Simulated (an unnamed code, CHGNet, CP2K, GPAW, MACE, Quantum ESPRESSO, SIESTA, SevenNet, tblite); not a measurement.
# CP2K runs on Ge(100) slab, H on the bottom face, dimerised (64 atoms), part 3 of 3

How do the settings of CP2K change the result for Ge(100) slab, H on the bottom face, dimerised (64 atoms)? A plane-wave run serves as the yardstick.

Program: CP2K 2026.2; the method stands at each step. Banners, paths, timers and routine set-up lines are dropped from the logs unmarked, and long logs keep their key lines alone; longer cuts are marked.

So far. Step 7 (LDA, DZVP-MOLOPT-SR, 450/50 Ry, diagonalisation): Against the first run (8.9 %), the force difference from the reference is 30 %; the model has changed, so this is no error of the program alone.

## (9) PBE+D3(BJ), DZVP-MOLOPT-SR, 450/50 Ry, diagonalisation

Method: Kohn-Sham DFT, PBE+D3(BJ), GTH-PBE pseudopotentials, Gaussian and plane waves, DZVP-MOLOPT-SR-GTH, diagonalisation.

The input, input.inp:

```
&GLOBAL
  PROJECT cell
  RUN_TYPE ENERGY_FORCE
  PRINT_LEVEL LOW
&END GLOBAL
&FORCE_EVAL
  METHOD QS
  &DFT
    BASIS_SET_FILE_NAME BASIS_MOLOPT
    POTENTIAL_FILE_NAME GTH_POTENTIALS
    &MGRID
      CUTOFF 450
      REL_CUTOFF 50
    &END MGRID
    &QS
      EPS_DEFAULT 1.0E-12
    &END QS
    &SCF
      SCF_GUESS ATOMIC
      EPS_SCF 1.0E-06
      MAX_SCF 200
      ADDED_MOS 26
      &DIAGONALIZATION
        ALGORITHM STANDARD
      &END DIAGONALIZATION
      &SMEAR ON
        METHOD FERMI_DIRAC
        ELECTRONIC_TEMPERATURE [K] 580
      &END SMEAR
      &MIXING
        METHOD BROYDEN_MIXING
        ALPHA 0.15
        NBROYDEN 8
      &END MIXING
      &PRINT
        &RESTART OFF
        &END RESTART
      &END PRINT
    &END SCF
    &XC
      &XC_FUNCTIONAL PBE
      &END XC_FUNCTIONAL
      &VDW_POTENTIAL
        POTENTIAL_TYPE PAIR_POTENTIAL
        &PAIR_POTENTIAL
          TYPE DFTD3(BJ)
          PARAMETER_FILE_NAME dftd3.dat
          REFERENCE_FUNCTIONAL PBE
        &END PAIR_POTENTIAL
      &END VDW_POTENTIAL
    &END XC
    &PRINT
      &MULLIKEN ON
      &END MULLIKEN
      &LOWDIN ON
      &END LOWDIN
      &MO ON
        EIGENVALUES T
        OCCUPATION_NUMBERS T
        MO_INDEX_RANGE 93 116
        &EACH
          QS_SCF 0
        &END EACH
        ADD_LAST NUMERIC
      &END MO
    &END PRINT
  &END DFT
  &SUBSYS
    &CELL
      A 16.00324 0.00000 0.00000
      B 0.00000 8.00162 0.00000
      C 0.00000 0.00000 17.95585
    &END CELL
    &TOPOLOGY
      COORD_FILE_NAME structure.xyz
      COORD_FILE_FORMAT XYZ
    &END TOPOLOGY
    &KIND Ge
      BASIS_SET DZVP-MOLOPT-SR-GTH-q4
      POTENTIAL GTH-PBE-q4
    &END KIND
    &KIND H
      BASIS_SET DZVP-MOLOPT-SR-GTH-q1
      POTENTIAL GTH-PBE-q1
    &END KIND
  &END SUBSYS
  &PRINT
    &FORCES ON
    &END FORCES
  &END PRINT
&END FORCE_EVAL
```

The input, structure.xyz:

```xyz
64

[... 64 atom lines left out: the same atoms as in the first run ...]
```

Run with:

```bash
$ OMP_NUM_THREADS=2 cp2k.psmp -i input.inp > output.txt
```

Numbers of over 12 decimals in the logs are rounded to 6 here.

Output:

```text
CP2K| version string:                                       CP2K version 2026.2
 CP2K| Input file name                                                 input.inp
 GLOBAL| Basis set file name                                        BASIS_MOLOPT
 GLOBAL| Potential file name                                      GTH_POTENTIALS
[... lines left out ...]
                        Smear method:                                FERMI_DIRAC
[... lines left out ...]
 Number of electrons:                                                        208
[... lines left out ...]
  Step     Update method    Convergence         Total energy    Change
[... lines left out ...]
  *** SCF run converged in    33 steps ***
[... lines left out ...]
  Fermi energy:                                                -0.0071756
  Total energy:                                              -197.401732
  Total energy (extrapolated to T->0):                       -197.397909
[... lines left out ...]
 MO| E(Fermi):           -0.007176 a.u.         -0.195258 eV
[... lines left out ...]
      63     H        2          1.214994                             -0.214994
      64     H        2          1.230152                             -0.230152
 # Total charge                            208.000000                  0.000000
 ENERGY| Total FORCE_EVAL ( QS ) energy [hartree]           -197.401715
 FORCES| Atomic forces [hartree/bohr]
 FORCES|   Atom     x               y               z               |f|
 FORCES|      1  3.12983383E-03 -1.24908808E-02  6.71817318E-03   1.45241803E-02
 FORCES|      2 -5.61110995E-03  4.88458121E-03  5.44927615E-03   9.22162128E-03
 FORCES|      3  3.98318771E-03 -4.30072503E-03 -1.76771170E-03   6.12264851E-03
[...]
FORCES|     63 -2.94928788E-04 -2.05024496E-03 -5.28518264E-03   5.67658726E-03
 FORCES|     64  9.51369014E-04 -9.41635516E-03 -1.19113824E-02   1.52136083E-02
 FORCES| Sum    -2.11361037E-06 -1.62191742E-06  2.78800093E-06
 FORCES| Total atomic force                                       3.85628242E-06
```

Against the reference:

```
r.m.s. force component                  : 0.5974 eV/Å
r.m.s. difference of force components   : 65.38 meV/Å
longest difference of force vectors     : 274.2 meV/Å
force difference over r.m.s. force      : 10.63 %
slope of forces against the reference's : 0.9662
correlation of force components         : 0.9946
```

Against the first run (8.9 %), the force difference from the reference is 11 %; the model has changed, so this is no error of the program alone.

## (10) r2SCAN, SCAN potentials, DZVP-UZH(SCAN), 600/50 Ry, diagonalisation

Method: Kohn-Sham DFT, r2SCAN, GTH-SCAN pseudopotentials, Gaussian and plane waves, DZVP-MOLOPT (UZH set), diagonalisation.

Changes to input.inp since step 9:

```diff
@@ -8,7 +8,8 @@
   &DFT
-    BASIS_SET_FILE_NAME BASIS_MOLOPT
-    POTENTIAL_FILE_NAME GTH_POTENTIALS
+    BASIS_SET_FILE_NAME BASIS_MOLOPT_UZH
+    POTENTIAL_FILE_NAME POTENTIAL_UZH
     &MGRID
-      CUTOFF 450
+      CUTOFF 600
       REL_CUTOFF 50
+      NGRIDS 5
     &END MGRID
@@ -40,12 +41,8 @@
     &XC
-      &XC_FUNCTIONAL PBE
+      &XC_FUNCTIONAL
+        &MGGA_X_R2SCAN
+        &END MGGA_X_R2SCAN
+        &MGGA_C_R2SCAN
+        &END MGGA_C_R2SCAN
       &END XC_FUNCTIONAL
-      &VDW_POTENTIAL
-        POTENTIAL_TYPE PAIR_POTENTIAL
-        &PAIR_POTENTIAL
-          TYPE DFTD3(BJ)
-          PARAMETER_FILE_NAME dftd3.dat
-          REFERENCE_FUNCTIONAL PBE
-        &END PAIR_POTENTIAL
-      &END VDW_POTENTIAL
     &END XC
@@ -78,8 +75,8 @@
     &KIND Ge
-      BASIS_SET DZVP-MOLOPT-SR-GTH-q4
-      POTENTIAL GTH-PBE-q4
+      BASIS_SET DZVP-MOLOPT-SCAN-GTH-q4
+      POTENTIAL GTH-SCAN-q4
     &END KIND
     &KIND H
-      BASIS_SET DZVP-MOLOPT-SR-GTH-q1
-      POTENTIAL GTH-PBE-q1
+      BASIS_SET DZVP-MOLOPT-SCAN-GTH-q1
+      POTENTIAL GTH-SCAN-q1
     &END KIND
```

structure.xyz is that of step 9.

Run with:

```bash
$ OMP_NUM_THREADS=1 mpirun -np 4 cp2k.psmp -i input.inp > output.txt
```

Output:

```text
CP2K| version string:                                       CP2K version 2026.2
 CP2K| Input file name                                                 input.inp
 GLOBAL| Basis set file name                                    BASIS_MOLOPT_UZH
 GLOBAL| Potential file name                                       POTENTIAL_UZH
 GLOBAL| Run type                                                   ENERGY_FORCE
 GLOBAL| Total number of message passing processes                             4
 GLOBAL| Number of threads for this process                                    1
 TOTAL NUMBERS AND MAXIMUM NUMBERS
  Total number of            - Atomic kinds:                                   2
                             - Atoms:                                         64
[... lines left out ...]
                        Smear method:                                FERMI_DIRAC
[... lines left out ...]
 Number of electrons:                                                        208
[... lines left out ...]
  Step     Update method    Convergence         Total energy    Change
[... lines left out ...]
  *** SCF run converged in    32 steps ***
[... lines left out ...]
  Fermi energy:                                                -0.020936
  Total energy:                                              -198.857534
  Total energy (extrapolated to T->0):                       -198.854147
[... lines left out ...]
 MO|    116               0.053178               1.447053               0.000000
 MO| Sum:                                                             208.000000
 MO| E(Fermi):           -0.020936 a.u.         -0.569705 eV
 !-----------------------------------------------------------------------------!
                     Mulliken Population Analysis
 #  Atom  Element  Kind  Atomic population                           Net charge
       1     Ge       1          3.713956                              0.286044
       2     Ge       1          4.145507                             -0.145507
       3     Ge       1          3.971489                              0.028511
[...]
# Total charge                            208.000000                  0.000000
 !-----------------------------------------------------------------------------!
 LOWDIN POPULATION ANALYSIS
 #  Atom  Element  Kind  Atomic population                           Net charge
[...]
63     H        2          1.096270                             -0.096270
      64     H        2          1.110302                             -0.110302
 # Total charge                            208.000000                  0.000000
 ENERGY| Total FORCE_EVAL ( QS ) energy [hartree]           -198.857534
 FORCES| Atomic forces [hartree/bohr]
 FORCES|   Atom     x               y               z               |f|
 FORCES|      1  2.31466846E-03 -1.22866674E-02  8.17318959E-03   1.49372325E-02
 FORCES|      2 -5.75923838E-03  4.77980321E-03  4.13442379E-03   8.55036873E-03
 FORCES|      3  4.03875141E-03 -4.27454748E-03 -2.90618698E-03   6.55966401E-03
[...]
FORCES|     63 -1.25024868E-04 -1.18643762E-02 -1.87188164E-04   1.18665114E-02
 FORCES|     64  1.13546411E-03  1.06890411E-03 -6.07197183E-03   6.26902518E-03
 FORCES| Sum    -5.88075158E-05  5.01523451E-05 -4.43619651E-05
 FORCES| Total atomic force                                       8.91154621E-05
```

Against the reference:

```
r.m.s. force component                  : 0.5548 eV/Å
r.m.s. difference of force components   : 240.8 meV/Å
longest difference of force vectors     : 833.4 meV/Å
force difference over r.m.s. force      : 39.16 %
slope of forces against the reference's : 0.8303
correlation of force components         : 0.9203
```

Against the first run (8.9 %), the force difference from the reference is 39 %; the model has changed, so this is no error of the program alone.

The difference per atom is largest on H (0.62 eV/Å on average, against 0.23 on Ge).

## (11) PBE, DZVP-UZH, 450/50 Ry, diagonalisation

Method: Kohn-Sham DFT, PBE, GTH-PBE pseudopotentials, Gaussian and plane waves, DZVP-MOLOPT (UZH set), diagonalisation.

Changes to input.inp since step 10:

```diff
@@ -11,5 +11,4 @@
     &MGRID
-      CUTOFF 600
+      CUTOFF 450
       REL_CUTOFF 50
-      NGRIDS 5
     &END MGRID
@@ -41,7 +40,3 @@
     &XC
-      &XC_FUNCTIONAL
-        &MGGA_X_R2SCAN
-        &END MGGA_X_R2SCAN
-        &MGGA_C_R2SCAN
-        &END MGGA_C_R2SCAN
+      &XC_FUNCTIONAL PBE
       &END XC_FUNCTIONAL
@@ -70,13 +65,13 @@
     &END CELL
-    &TOPOLOGY
-      COORD_FILE_NAME structure.xyz
-      COORD_FILE_FORMAT XYZ
-    &END TOPOLOGY
+    &COORD
+      SCALED
+[... 64 atom lines left out: the same atoms as in the first run ...]
+    &END COORD
     &KIND Ge
-      BASIS_SET DZVP-MOLOPT-SCAN-GTH-q4
-      POTENTIAL GTH-SCAN-q4
+      BASIS_SET DZVP-MOLOPT-PBE-GTH-q4
+      POTENTIAL GTH-PBE-q4
     &END KIND
     &KIND H
-      BASIS_SET DZVP-MOLOPT-SCAN-GTH-q1
-      POTENTIAL GTH-SCAN-q1
+      BASIS_SET DZVP-MOLOPT-PBE-GTH-q1
+      POTENTIAL GTH-PBE-q1
     &END KIND
```

Run with:

```bash
$ OMP_NUM_THREADS=2 cp2k.psmp -i input.inp > output.txt
```

Output:

```text
CP2K| version string:                                       CP2K version 2026.2
 CP2K| Input file name                                                 input.inp
 GLOBAL| Basis set file name                                    BASIS_MOLOPT_UZH
 GLOBAL| Potential file name                                       POTENTIAL_UZH
 GLOBAL| Run type                                                   ENERGY_FORCE
 GLOBAL| Total number of message passing processes                             1
 GLOBAL| Number of threads for this process                                    2
[... lines left out ...]
                        Smear method:                                FERMI_DIRAC
[... lines left out ...]
 Number of electrons:                                                        208
[... lines left out ...]
  Step     Update method    Convergence         Total energy    Change
[... lines left out ...]
  *** SCF run converged in    28 steps ***
[... lines left out ...]
  Fermi energy:                                                -0.014427
  Total energy:                                              -196.996592
  Total energy (extrapolated to T->0):                       -196.992678
[... lines left out ...]
 MO| E(Fermi):           -0.014427 a.u.         -0.392587 eV
[... lines left out ...]
       2     Ge       1          4.121853                             -0.121853
       3     Ge       1          3.978443                              0.021557
[...]
# Total charge                            208.000000                  0.000000
 !-----------------------------------------------------------------------------!
 LOWDIN POPULATION ANALYSIS
 #  Atom  Element  Kind  Atomic population                           Net charge
[...]
63     H        2          1.170035                             -0.170035
      64     H        2          1.173581                             -0.173581
 # Total charge                            208.000000                  0.000000
 ENERGY| Total FORCE_EVAL ( QS ) energy [hartree]           -196.996616
 FORCES| Atomic forces [hartree/bohr]
 FORCES|   Atom     x               y               z               |f|
 FORCES|      1  3.17880489E-03 -1.23058884E-02  7.32743736E-03   1.46707541E-02
 FORCES|      2 -5.69491873E-03  4.86410983E-03  4.37968606E-03   8.67601946E-03
 FORCES|      3  4.02385798E-03 -4.20322402E-03 -2.30502801E-03   6.25872826E-03
[...]
FORCES|     63 -3.25971008E-04 -1.90450973E-03 -6.36688233E-03   6.65361594E-03
 FORCES|     64  9.68402079E-04 -8.65608888E-03 -1.26521807E-02   1.53604477E-02
 FORCES| Sum    -1.91661545E-06 -1.03779160E-06  3.13319538E-06
 FORCES| Total atomic force                                       3.81671842E-06
```

Compared with the plane-wave run:

```
r.m.s. force component                  : 0.6023 eV/Å
r.m.s. difference of force components   : 35.34 meV/Å
longest difference of force vectors     : 170.1 meV/Å
force difference over r.m.s. force      : 5.747 %
slope of forces against the reference's : 0.978
correlation of force components         : 0.9985
```

Against the first run (8.9 %), the force difference from the reference is 5.7 %, with 704 basis functions against 704; this set comes with other potentials too, so the change isn't the basis's alone.

## (12) All runs compared

Differences are against the plane-wave reference, forces as r.m.s. over components; share is that over the reference's r.m.s. force, slope the least-squares factor from reference forces to these. Total energies of different programs have different zeros and aren't compared.

```
                                                                     run  Δ force, r.m.s. (meV/Å)  share (%)  slope  cores
                                                               reference                        -          -      -      8
                    CP2K PBE, DZVP-MOLOPT-SR, 450/50 Ry, diagonalisation                     54.7       8.89  0.966      2
           CP2K PBE, TZVP-MOLOPT (SR for Ge), 450/50 Ry, diagonalisation                     33.9       5.51  0.974      2
            CP2K PBE, SZV-MOLOPT-SR, 450/50 Ry, diagonalisation (coarse)                      327       53.1  1.129      1
                    CP2K PBE, DZVP-MOLOPT-SR, 450/70 Ry, diagonalisation                     54.7       8.89  0.966      2
                    CP2K PBE, DZVP-MOLOPT-SR, 630/50 Ry, diagonalisation                     54.7       8.89  0.966      2
                    CP2K LDA, DZVP-MOLOPT-SR, 450/50 Ry, diagonalisation                      183       29.7  0.825      2
           CP2K PBE, DZVP-MOLOPT-SR, 225/50 Ry, diagonalisation (coarse)                     55.2       8.98  0.967      1
             CP2K PBE+D3(BJ), DZVP-MOLOPT-SR, 450/50 Ry, diagonalisation                     65.4       10.6  0.966      2
CP2K r2SCAN, SCAN potentials, DZVP-UZH(SCAN), 600/50 Ry, diagonalisation                      241       39.2  0.830      4
                          CP2K PBE, DZVP-UZH, 450/50 Ry, diagonalisation                     35.3       5.75  0.978      2
```

Rows marked coarse were listed beforehand as settings not expected to be converged; some can still land near the reference.

Symmetry, cutoffs, thresholds, outputs and thread counts weren't matched or tuned between programs.

Mean charges by element (e), by run and scheme:

```
                                                                     run    scheme     Ge      H
                                                               reference    Löwdin  +0.05  -0.04
                    CP2K PBE, DZVP-MOLOPT-SR, 450/50 Ry, diagonalisation  Mulliken  -0.01  +0.02
           CP2K PBE, TZVP-MOLOPT (SR for Ge), 450/50 Ry, diagonalisation  Mulliken  +0.02  -0.06
                    CP2K PBE, DZVP-MOLOPT-SR, 450/70 Ry, diagonalisation  Mulliken  -0.01  +0.02
                    CP2K PBE, DZVP-MOLOPT-SR, 630/50 Ry, diagonalisation  Mulliken  -0.01  +0.02
                    CP2K LDA, DZVP-MOLOPT-SR, 450/50 Ry, diagonalisation  Mulliken  -0.02  +0.06
             CP2K PBE+D3(BJ), DZVP-MOLOPT-SR, 450/50 Ry, diagonalisation  Mulliken  -0.01  +0.02
CP2K r2SCAN, SCAN potentials, DZVP-UZH(SCAN), 600/50 Ry, diagonalisation  Mulliken  +0.02  -0.06
                          CP2K PBE, DZVP-UZH, 450/50 Ry, diagonalisation  Mulliken  +0.04  -0.11
```

The reference's Löwdin charges lack the electrons that the projection spills, 0.026 e an atom on average.

Within one program, basis, potentials and functional, energies share a zero. Each run against its twin at the usual cutoff or grid and solver:

```
                                                 run                                        twin  Δ energy (meV/atom)  Δ force, r.m.s. (meV/Å)
CP2K PBE, DZVP-MOLOPT-SR, 450/70 Ry, diagonalisation  DZVP-MOLOPT-SR, 450/50 Ry, diagonalisation                    0                        0
CP2K PBE, DZVP-MOLOPT-SR, 630/50 Ry, diagonalisation  DZVP-MOLOPT-SR, 450/50 Ry, diagonalisation              -1.0e-4                    0.012
CP2K PBE, DZVP-MOLOPT-SR, 225/50 Ry, diagonalisation  DZVP-MOLOPT-SR, 450/50 Ry, diagonalisation              -0.0042                     5.54
```

Further runs of this program without a result: CP2K GFN1-xTB, diagonalisation (not converged).

## (13) What came out

| Property | Result |
| --- | --- |
| nearest in forces | CP2K PBE, TZVP-MOLOPT (SR for Ge), 450/50 Ry, diagonalisation, 5.5 % |

The PBE runs in local orbitals, coarse settings apart, differ by 5.5 % (CP2K PBE, TZVP-MOLOPT (SR for Ge), 450/50 Ry, diagonalisation) to 8.9 % (CP2K PBE, DZVP-MOLOPT-SR, 450/50 Ry, diagonalisation); basis, grid and potentials can all enter. Rows with another functional or a dispersion term differ by 11 % (CP2K PBE+D3(BJ), DZVP-MOLOPT-SR, 450/50 Ry, diagonalisation) to 39 % (CP2K r2SCAN, SCAN potentials, DZVP-UZH(SCAN), 600/50 Ry, diagonalisation), which mixes the change of model with differences of basis and potentials, some of them made for another functional. Runs with settings chosen to be coarse differ by 9.0 % (CP2K PBE, DZVP-MOLOPT-SR, 225/50 Ry, diagonalisation) to 53 % (CP2K PBE, SZV-MOLOPT-SR, 450/50 Ry, diagonalisation), their programs' other errors included. Charges hang on scheme and program or settings: among these rows the mean for H runs from -0.11 to +0.06 e, even in sign. The potentials hold different valence shells: 688 electrons in the reference, 208 in CP2K with DZVP-UZH; this bears on differences. The runs have no spin polarisation, so any moments at edges, vacancies or dangling bonds can't form. The electronic-structure runs sample only Γ, in a cell whose shortest periodic width is 8 Å, which is coarse for a cell with partly filled levels.

[Also dropped from logs without a mark: logging warnings of Python, and SIESTA's first energy breakdown and zero terms.]

[Logs are printed without paths, hosts, clocks, repeated set-up lines and the standing remarks that a program may print on its own settings, such as how far it seeks lower states.]

[Hosts, paths, dates, database ids (printed as entryN), source tags and the programs' standing remarks are cut or masked in the printed files.]

[This study's Quantum ESPRESSO runs used version 7.5.]
